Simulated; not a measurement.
# Relaxing random alloy of the zinc-blende GaP-InP line, x = 0.625 (64 atoms), part 2 of 2

Aim: bring random alloy of the zinc-blende GaP-InP line, x = 0.625 (64 atoms) to a nearby minimum of the energy and see what moves.

Kohn-Sham DFT, PBE, PAW (set soft_2), plane waves.

The cell: 12 Ga, 32 P and 20 In. The host structure and its lattice constant were typed by rule, without a check against the phase diagram. Only the Γ point is sampled in the main run, in a cell whose shortest periodic width is 12 Å.

So far. Step 3 (Cell and atoms relaxed): The relaxation changed the energy by -45.2 meV/atom, and atoms moved by 0.12 Å r.m.s., 0.21 Å at most. Step 6 (K-mesh 2×2×2): Forces differ from those of the single point at the relaxed geometry by 8.9 meV/Å r.m.s.; the energy by -64 meV/atom, the pressure by -0.14 GPa and the gap by +0.014 eV. It took 4.5 min and 8 cycles; the reference's time can't be set against it, since the two runs asked for unlike analyses.

**7. Functional HSE06**

HSE06 mixes in a quarter of exact exchange at short range, which counters self-interaction, at a higher cost.

This step: Kohn-Sham DFT, HSE06, PAW (set soft_2), plane waves.

Input file input.yaml:

```yaml
crystal:
  lattice:
    - [11.58359, 0.00053, 0.00039]
    - [0.00053, 11.58969, 0.0009]
    - [0.00039, 0.0009, 11.58377]
  atoms:
    [... the 64 atom lines of step 5 ...]
kpoints:
  mp_grid: { grid: [1, 1, 1] }
hamiltonian:
  xc: hse06
scf:
  occupations: { method: fermi_dirac, width: 0.025 }
output:
  forces: true
  stress: true
  populations: true
  dos:
    method: { smearing: { sigma: 0.08 } }
    de: 0.05
    projected: { site_lists: { Ga: [Ga], In: [In], P: [P] } }
  eigenvalues: true
```

The run is started by

```
dft run input.yaml --threads 4 --pin off --max-ram 8192MiB --backend cpu --events-out ev --progress --plain --runs-dir out
```

Elapsed: 8.7 min, on 4 threads of Arm Neoverse V1, shared host; peak memory 4.5 GiB.

The program notes that the exchange threshold is loose for the stress and the SCF threshold is loose for the stress.

Geometry and reference: those of the single point at the relaxed geometry.

Forces differ from those of the single point at the relaxed geometry by 23 meV/Å r.m.s.; the pressure by -1.9 GPa and the gap by +0.85 eV. It took 8.7 min and 25 cycles; the reference's time can't be set against it, since the two runs asked for unlike analyses.

Numbers from this run:

```
free energy                                      : -181652.4455 eV
free energy per atom                             : -2838.3195 eV/atom
SCF cycles                                       : 25
pressure                                         : -1.879 GPa
r.m.s. force component                           : 0.02298 eV/Å
longest force                                    : 0.07701 eV/Å
Fermi energy                                     : 6.901 eV
gap (highest filled to lowest empty level) : 1.509 eV
spilling of the projection                       : 0.002501
```

Length of the force by element:

| element | coordination | atoms | mean length of the force (eV/Å) | spread | least | most |
| --- | --- | --- | --- | --- | --- | --- |
| Ga | all | 12 | 0.0151 | 0.0046 | 0.0031 | 0.0199 |
| In | all | 20 | 0.0162 | 0.0053 | 0.0094 | 0.0267 |
| P | all | 32 | 0.0499 | 0.0201 | 0.0084 | 0.077 |

Löwdin charges by element (they lack the spilled electrons, 0.023 e an atom on average):

| element | coordination | atoms | mean charge (e) | spread | least | most |
| --- | --- | --- | --- | --- | --- | --- |
| Ga | all | 12 | 0.134 | 0.0065 | 0.124 | 0.144 |
| In | all | 20 | 0.362 | 0.0053 | 0.348 | 0.371 |
| P | all | 32 | -0.232 | 0.0595 | -0.324 | -0.0903 |

Charge against the make-up of the first shell:

| Ga neighbours of P | atoms | mean charge (e) |
| --- | --- | --- |
| 0 | 5 | -0.324 |
| 1 | 12 | -0.26 |
| 2 | 10 | -0.202 |
| 3 | 4 | -0.142 |
| 4 | 1 | -0.09 |

Density of states as counts of states in windows of 1 eV (from the Fermi level), total and the larger projections:

| from (eV) | to (eV) | total | P p | In p | Ga p | In s | Ga s | P s |
| --- | --- | --- | --- | --- | --- | --- | --- | --- |
| -14 | -13 | 2.0 | 0.0 | 0.0 | 0.0 | 0.4 | 0.4 | 1.1 |
| -13 | -12 | 13.7 | 0.5 | 1.8 | 1.2 | 1.2 | 1.7 | 6.9 |
| -12 | -11 | 32.1 | 0.8 | 4.4 | 3.2 | 2.9 | 1.6 | 18.2 |
| -11 | -10 | 16.2 | 0.0 | 2.9 | 1.8 | 0.0 | 0.0 | 10.8 |
| -10 | -8 | 0.0 | 0.0 | 0.0 | 0.0 | 0.0 | 0.0 | 0.0 |
| -8 | -7 | 16.7 | 7.7 | 0.8 | 0.6 | 2.3 | 4.8 | 0.3 |
| -7 | -6 | 21.2 | 10.0 | 0.9 | 0.7 | 6.0 | 2.2 | 1.3 |
| -6 | -5 | 12.1 | 5.6 | 0.7 | 0.5 | 3.4 | 0.5 | 1.2 |
| -5 | -4 | 25.8 | 14.7 | 2.0 | 3.3 | 2.3 | 1.1 | 2.1 |
| -4 | -3 | 46.2 | 28.9 | 10.0 | 5.2 | 1.0 | 0.2 | 0.3 |
| -3 | -2 | 27.8 | 20.4 | 3.8 | 3.2 | 0.0 | 0.0 | 0.0 |
| -2 | -1 | 36.2 | 28.2 | 5.5 | 2.0 | 0.0 | 0.0 | 0.0 |
| -1 | 0 | 6.0 | 5.3 | 0.4 | 0.1 | 0.0 | 0.0 | 0.0 |
| 0 | 1 | 2.0 | 0.0 | 0.0 | 0.0 | 0.6 | 0.5 | 0.8 |
| 1 | 2 | 16.3 | 1.6 | 3.5 | 2.3 | 2.4 | 1.5 | 3.6 |
| 2 | 3 | 26.4 | 5.6 | 5.9 | 3.3 | 4.6 | 2.1 | 2.2 |
| 3 | 4 | 25.8 | 6.1 | 5.0 | 2.4 | 4.0 | 1.7 | 3.6 |
| 4 | 5 | 45.1 | 13.0 | 13.2 | 6.2 | 3.1 | 1.8 | 0.2 |

Between -18 and -14 eV lie 320 more states.

The levels nearest the highest filled one (over half full), pooled over k-points and spins:

| level less the highest filled one (eV) | occupation |
| --- | --- |
| -0.880 | 2 |
| -0.871 | 2 |
| -0.853 | 2 |
| -0.0116 | 2 |
| -0.0097 | 2 |
| 0 | 2 |
| 1.51 | 0 |
| 2.08 | 0 |
| 2.14 | 0 |
| 2.16 | 0 |
| 2.19 | 0 |
| 2.38 | 0 |

**8. Functional r2SCAN (500 eV)**

The meta-GGA r2SCAN uses the kinetic energy density as well as the density and its gradient. Besides, the cutoff goes from 420 to 500 eV.

This step: Kohn-Sham DFT, r2SCAN, PAW (set soft_2), plane waves.

Changes to input.yaml since step 7:

```diff
@@ -10,3 +10,3 @@
 hamiltonian:
-  xc: hse06
+  xc: r2scan
 scf:
```

The job ended after 71 s (4 threads; peak memory 4.2 GiB; 4.6 min of CPU time).

Geometry and reference: those of the single point at the relaxed geometry.

Forces differ from those of the single point at the relaxed geometry by 12 meV/Å r.m.s.; the pressure by -1.9 GPa and the gap by +0.43 eV. It took 71 s and 9 cycles; the reference's time can't be set against it, since the two runs asked for unlike analyses.

**9. Functional PBEsol**

PBEsol restores the gradient expansion of exchange for slowly varying densities and usually gives shorter bonds in solids than PBE.

This step: Kohn-Sham DFT, PBEsol, PAW (set soft_2), plane waves.

Changes to input.yaml since step 8:

```diff
@@ -10,3 +10,3 @@
 hamiltonian:
-  xc: r2scan
+  xc: pbesol
 scf:
```

It took 25 s on 4 threads; peak memory 1.9 GiB.

Geometry and reference: those of the single point at the relaxed geometry.

Forces differ from those of the single point at the relaxed geometry by 6.7 meV/Å r.m.s.; the pressure by -2.6 GPa and the gap by -0.088 eV.

**10. The ladder side by side**

Differences are against the single point at the relaxed geometry (Kohn-Sham DFT, PBE, PAW (set soft_2), plane waves), whose r.m.s. force component is 0.00125 eV/Å. Energies are set beside the reference only for runs with its functional, potentials and electron count. Times are for 4 threads of Arm Neoverse V1, shared host. The reference's time includes grids, which some other runs skip.

| run | Δ force, r.m.s. (meV/Å) | Δ energy (meV/atom) | Δ pressure (GPa) | Δ gap (eV) | cycles | time | host memory (GiB) |
| --- | --- | --- | --- | --- | --- | --- | --- |
| reference | - | - | - | - | 8 | 29 s | 1.9 |
| k-mesh 2×2×2 | 8.91 | -63.6 | -0.139 | 0.0144 | 8 | 4.5 min | 6.4 |
| functional HSE06 | 22.9 | - | -1.88 | 0.855 | 25 | 8.7 min | 4.5 |
| functional r2SCAN (500 eV) | 12.1 | - | -1.91 | 0.434 | 9 | 71 s | 4.2 |
| functional PBEsol | 6.74 | - | -2.63 | -0.0876 | 8 | 25 s | 1.9 |

**11. Outcome**

| Item | Value |
| --- | --- |
| energy change in the relaxation | -45.2 meV/atom |
| r.m.s. displacement | 0.116 Å |
| largest displacement | 0.211 Å |
| free energy per atom | -2836.7100 eV/atom |
| density | 4.404 g/cm³ |
| pressure | -0.00123 GPa |
| r.m.s. force component | 0.00125 eV/Å |
| gap (highest filled to lowest empty level) | 0.6544 eV |
| wall time of the 7 DFT runs | 17 min |

What this shows: Relaxation lowers the energy by 45.2 meV/atom and moves atoms by 0.12 Å r.m.s.; the r.m.s. force component goes from 0.52 to 0.0013 eV/Å. Displacements are taken in the final cell, so they leave out its strain. By the final cutoffs no bond was broken or made. The cell grew by 0.1 % in volume. From the first step to the last the energy fell by 2.893 eV, across changes of basis, and the largest move was 0.21 Å (P24). The P-Ga bonds change most in mean length: from 2.506 Å (spread 0.026) to 2.420 Å (spread 0.024). With the cutoffs above, all Ga atoms have 4, all In atoms have 4 and all P atoms have 4 bonded neighbours. Between filled and empty levels lie 0.654 eV (at Γ alone); a semilocal functional tends to put such gaps too low.

Among the changes of functional, dispersion, potentials or spin set against this reference, functional HSE06 moves the forces most, by 23 meV/Å r.m.s. The gap changes by +0.85 eV with HSE06.

[Logs are printed without paths, hosts, clocks, repeated set-up lines and the standing remarks that a program may print on its own settings, such as how far it seeks lower states.]

[Hosts, paths, dates, database ids (printed as entryN), source tags and the programs' standing remarks are cut or masked in the printed files.]
